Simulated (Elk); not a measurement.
Input and output of a self-consistent single point for TlCl (Pm-3m, 2 atoms in the cell) (Elk).

Method: PBE, all-electron FP-LAPW, Elk's shipped species files, APW+lo basis with extra local orbitals (Elk).

The change in words: lattice scaled by 0.98. Reference geometry:
```yaml
crystal:
  lattice:
    - [3.84000, 0.00000, 0.00000]
    - [0.00000, 3.84000, 0.00000]
    - [0.00000, 0.00000, 3.84000]
  atoms:
    - { symbol: Tl, position: [0.00000, 0.00000, 0.00000] }
    - { symbol: Cl, position: [0.50000, 0.50000, 0.50000] }
```

Reference input (self-consistent single point, DFT, PBE, all-electron FP-LAPW, Elk's shipped species files, APW+lo basis with extra local orbitals): xctype = 20; rgkmax = 8; swidth = 0.000734986 Ha; ngridk = 7 7 7; gmaxvr = 16 1/bohr; nxlo = 2; lorbcnd = true; lmaxi = 3; maxscl = 100. This run's input differs from it in these lines:

```diff
@@ -28,3 +28,3 @@
 scale
-  7.256548319
+  7.111417352
```

Output, abridged:

```
│ Self-consistent loop started │
│ Loop number : 1 │
 total energy                :     -20754.7501101
│ Loop number : 2 │
 total energy                :     -20754.8396123
RMS change in Kohn-Sham potential (target) :   0.2915610542     (  0.1000000000E-05)
Absolute change in total energy (target)   :   0.8950224625E-01 (  0.1000000000E-03)
│ Loop number : 3 │
 total energy                :     -20754.5051005
RMS change in Kohn-Sham potential (target) :   0.2690799748     (  0.1000000000E-05)
Absolute change in total energy (target)   :   0.3121363015     (  0.1000000000E-03)
│ Loop number : 4 │
   [... lines left out ...]
Absolute change in total energy (target)   :   0.6462146084E-03 (  0.1000000000E-03)
│ Loop number : 14 │
 total energy                :     -20750.3282712
RMS change in Kohn-Sham potential (target) :   0.5679135537E-07 (  0.1000000000E-05)
Absolute change in total energy (target)   :   0.1840277364E-03 (  0.1000000000E-03)
│ Loop number : 15 │
 total energy                :     -20750.3282666
RMS change in Kohn-Sham potential (target) :   0.2123797596E-07 (  0.1000000000E-05)
Absolute change in total energy (target)   :   0.5062302080E-04 (  0.1000000000E-03)
Convergence targets achieved

│ Loop number : 16 │

Energies :
 Fermi                       :     0.119205617549
 total energy                :     -20750.3282668

Density of states at Fermi energy :   0.1361274970E-06
 (states/Hartree/unit cell)

Estimated indirect band gap :   0.8931151419E-01
 from k-point      4 to k-point      4
Estimated direct band gap   :   0.8931151419E-01
 at k-point      4

Charges :
 core                        :    72.00000000
 valence                     :    26.00000000
 interstitial                :    2.956373141
 muffin-tins (core leakage)
  species :    1 (Tl)
   atom    1                 :    79.41555044     (  0.3728292271E-04)
  species :    2 (Cl)
   atom    1                 :    15.62807642     (  0.1530029345E-04)
 total in muffin-tins        :    95.04362686
 total calculated charge     :    97.99809337
 total charge                :    98.00000000
 error                       :   0.1906630677E-02

│ Self-consistent loop stopped │
```

The run converged in 16 iterations. The count includes the last loop, which Elk runs after its targets are met. Against the reference run the free energy goes up by 23.9 meV/atom and the gap on the mesh goes from 2.513 to 2.430 eV.

The starting cell has typed, rounded lattice constants, without a prior relaxation at this level. For this run, on top of that: lattice scaled by 0.98. Spin-orbit coupling is off. Values depend on the basis (sphere radii, cutoffs, local orbitals), which need not be converged.
